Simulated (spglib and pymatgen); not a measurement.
Space group I-42d (No. 122); a = b = 10.650 Å, c = 10.725 Å, α = β = γ = 90.00°

| atom | site | symmetry | x | y | z |
|---|---|---|---|---|---|
| P | 8d | .2. | 0.3756 | 0.2500 | 0.1250 |
| Pb | 16e | 1 | 0.0783 | 0.1713 | 0.3099 |
| S | 4a | -4.. | 0.0000 | 0.0000 | 0.0000 |
| O | 16e | 1 | 0.2935 | 0.3028 | 0.0163 |
| O | 16e | 1 | 0.0512 | 0.1036 | 0.0793 |
| O | 16e | 1 | 0.4579 | 0.1407 | 0.0730 |

Primitive lattice vectors (Å):
```
-5.3250   5.3250   5.3626
 5.3250  -5.3250   5.3626
 5.3250   5.3250  -5.3626
```

Q: Give the reciprocal lattice vectors (with 2π) and the volume of the Brillouin zone.

A: rows in 1/Å:
```
0.0000  0.5900  0.5858
0.5900  0.0000  0.5858
0.5900  0.5900  0.0000
```

Zone volume 0.4078 Å⁻³.

Q: How many irreducible k-points remain of a Γ-centred 3×3×3 mesh, with time reversal?

A: 6 of 27.

Coordinates from mp-1220066 of the Materials Project (computed, not measured). Analysis: spglib and pymatgen, 0.01 Å.
